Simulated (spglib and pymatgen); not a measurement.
Pr3Si2: a form to analyse

```yaml
crystal:
  lattice:
    - [7.85048, 0.00000, 0.00000]
    - [0.00000, 7.85048, 0.00000]
    - [0.00000, 0.00000, 4.41078]
  atoms:
    - { symbol: Pr, position: [0.00000, 0.00000, 0.00000] }
    - { symbol: Pr, position: [0.50000, 0.50000, 0.00000] }
    - { symbol: Pr, position: [0.67670, 0.17670, 0.50000] }
    - { symbol: Pr, position: [0.32330, 0.82330, 0.50000] }
    - { symbol: Pr, position: [0.82330, 0.67670, 0.50000] }
    - { symbol: Pr, position: [0.17670, 0.32330, 0.50000] }
    - { symbol: Si, position: [0.10971, 0.60971, 0.00000] }
    - { symbol: Si, position: [0.89029, 0.39029, 0.00000] }
    - { symbol: Si, position: [0.39029, 0.10971, 0.00000] }
    - { symbol: Si, position: [0.60971, 0.89029, 0.00000] }
```

**Question.** Give the reciprocal lattice vectors (with 2π) and the volume of the Brillouin zone.

**Answer.** rows in 1/Å:
```
0.8004  0.0000  0.0000
0.0000  0.8004  0.0000
0.0000  0.0000  1.4245
```

Zone volume 0.9125 Å⁻³.

**Question.** Reduce the Γ-centred 6×6×10 Monkhorst–Pack mesh by symmetry and time reversal: how many points are left?

**Answer.** 60 of 360.

The structure is the DFT-relaxed one (GGA, GGA+U or r2SCAN) of Materials Project entry mp-1079937. Worked out with spglib and pymatgen to 0.01 Å.
